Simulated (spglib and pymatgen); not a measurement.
## YbSiPd2 structure problem

The cell below is in an arbitrary setting: basis, origin, orientation and order of atoms are not standard.

```xyz
16
Lattice="0.0000 -6.9188 5.5716 7.3392 0.0000 -5.5716 0.0000 6.9188 0.0000" Properties=species:S:1:pos:R:3 pbc="T T T"
Pd     6.0813    -0.5753    -2.2117
Pd     2.4117     2.1680    -0.5934
Pd     2.4117    -0.5753    -0.5934
Pd     3.5693    -1.2914     2.1924
Pd     6.0813     2.1680    -2.2117
Pd     7.2389     2.8841    -4.9975
Pd     7.2389     5.6274    -4.9975
Pd     3.5693    -4.0347     2.1924
Si     5.7309     4.2558    -3.5293
Si     3.9197     0.7964    -2.0616
Si     2.0613    -2.6631     0.7242
Si     0.2501    -6.1225     4.8281
Yb     0.9911    -2.6631     3.5229
Yb     4.6607    -2.6631    -0.7564
Yb     4.9899     0.7964     0.7371
Yb     1.3203     0.7964     2.0294
```

Q: Determine the space group and list the independent atoms.

A: Orthorhombic, point group mmm, Pearson symbol oP16; the primitive cell holds 16 atoms. Sites, in one of the equivalent choices of origin:

Space group Pnma (No. 62); a = 7.3392 Å, b = 6.9188 Å, c = 5.5716 Å, α = β = γ = 90.00°

| atom | site | symmetry | x | y | z |
|---|---|---|---|---|---|
| Yb | 4c | .m. | 0.0224 | 0.2500 | 0.6340 |
| Si | 4c | .m. | 0.3766 | 0.2500 | 0.3683 |
| Pd | 8d | 1 | 0.1711 | 0.0517 | 0.1048 |

Coordinates from mp-1189833 of the Materials Project (computed, not measured). (spglib and pymatgen; tolerance 0.01 Å.)
